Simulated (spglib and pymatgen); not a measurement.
LiBH4 in P6₃mc

```cif
data_H8B2Li2
_chemical_formula_sum 'Li2 B2 H8'
_space_group_name_H-M_alt 'P63mc'
_space_group_IT_number 186
_space_group_name_Hall 'P 6c -2c'
_cell_length_a 4.18000
_cell_length_b 4.18000
_cell_length_c 6.70992
_cell_angle_alpha 90.000
_cell_angle_beta 90.000
_cell_angle_gamma 120.000
loop_
_atom_site_label
_atom_site_type_symbol
_atom_site_symmetry_multiplicity
_atom_site_Wyckoff_symbol
_atom_site_fract_x
_atom_site_fract_y
_atom_site_fract_z
_atom_site_occupancy
Li1 Li 2 b 0.33333 0.66667 0.00588 1
B1 B 2 b 0.66667 0.33333 0.05779 1
H1 H 2 b 0.33333 0.66667 0.37631 1
H2 H 6 c 0.34935 0.17467 0.11833 1
```

### Question
How many optical modes are there at Γ, of which symmetry, and which show in IR and Raman spectra?

### Answer
Point group 6mm, 12 atoms in the primitive cell, 36 modes. Γ = 5A1 + A2 + 5B1 + B2 + 6E1 + 6E2. Acoustic: A1 + E1. IR active: 4A1 + 5E1. Raman active: 4A1 + 5E1 + 6E2. Silent: A2 + 5B1 + B2. (Labels as in phonopy's character tables, standard setting.)

Coordinates from mp-644223 of the Materials Project (computed, not measured). By spglib and pymatgen, symprec 0.01 Å.
